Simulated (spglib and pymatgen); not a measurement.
Sr(AlGa)₂ in I4/mmm

Space group I4/mmm (No. 139); a = b = 4.3597 Å, c = 11.0058 Å, α = β = γ = 90.00°

```csv
atom,site,symmetry,x,y,z
Sr,2a,4/mmm,0.0000,0.0000,0.0000
Al,4d,-4m2,0.0000,0.5000,0.2500
Ga,4e,4mm,0.0000,0.0000,0.3841
```

The cell is strained by -3 % along [110]; perpendicular directions and fractional coordinates are kept.

### Question
Give the symmetry of the changed crystal and its independent sites.

### Answer
Orthorhombic, point group mmm (order 8, from 16), Pearson symbol oF20. (No energy is implied.) Sites in one of the equivalent settings:

Space group Fmmm (No. 69); a = 5.981 Å, b = 6.166 Å, c = 11.006 Å, α = 90.00°, β = 90.00°, γ = 90.00°

| atom | site | symmetry | x | y | z |
|---|---|---|---|---|---|
| Sr | 4a | mmm | 0.0000 | 0.0000 | 0.0000 |
| Al | 8f | 222 | 0.2500 | 0.2500 | 0.2500 |
| Ga | 8i | mm2 | 0.0000 | 0.0000 | 0.3841 |

Coordinates from mp-1207102 of the Materials Project (computed, not measured). (spglib and pymatgen; tolerance 0.01 Å.)
